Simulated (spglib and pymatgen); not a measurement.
**TlCuAsO4 in C2/c**

```cif
data_As8Cu8O32Tl8
_chemical_formula_sum 'Tl8 Cu8 As8 O32'
_space_group_name_H-M_alt 'C2/c'
_space_group_IT_number 15
_space_group_name_Hall '-C 2yc'
_cell_length_a 7.08980
_cell_length_b 7.27375
_cell_length_c 18.53195
_cell_angle_alpha 90.000
_cell_angle_beta 94.007
_cell_angle_gamma 90.000
loop_
_atom_site_label
_atom_site_type_symbol
_atom_site_symmetry_multiplicity
_atom_site_Wyckoff_symbol
_atom_site_fract_x
_atom_site_fract_y
_atom_site_fract_z
_atom_site_occupancy
Tl1 Tl 8 f 0.00365 0.20426 0.56140 1
Cu1 Cu 8 f 0.24877 0.08290 0.24945 1
As1 As 8 f 0.02318 0.33263 0.35260 1
O1 O 8 f 0.19540 0.33265 0.28631 1
O2 O 8 f 0.13173 0.33904 0.43697 1
O3 O 8 f 0.39247 0.03376 0.33902 1
O4 O 8 f 0.10742 0.13251 0.15968 1
```

Q: How many optical modes are there at Γ, of which symmetry, and which show in IR and Raman spectra?

A: Point group 2/m, 28 atoms in the primitive cell, 84 modes. Γ = 21Ag + 21Bg + 21Au + 21Bu. Acoustic: Au + 2Bu. IR active: 20Au + 19Bu. Raman active: 21Ag + 21Bg. Silent: none. (Labels as in phonopy's character tables, standard setting.)

Structure: Materials Project mp-541202, relaxed with DFT. (spglib and pymatgen; tolerance 0.01 Å.)
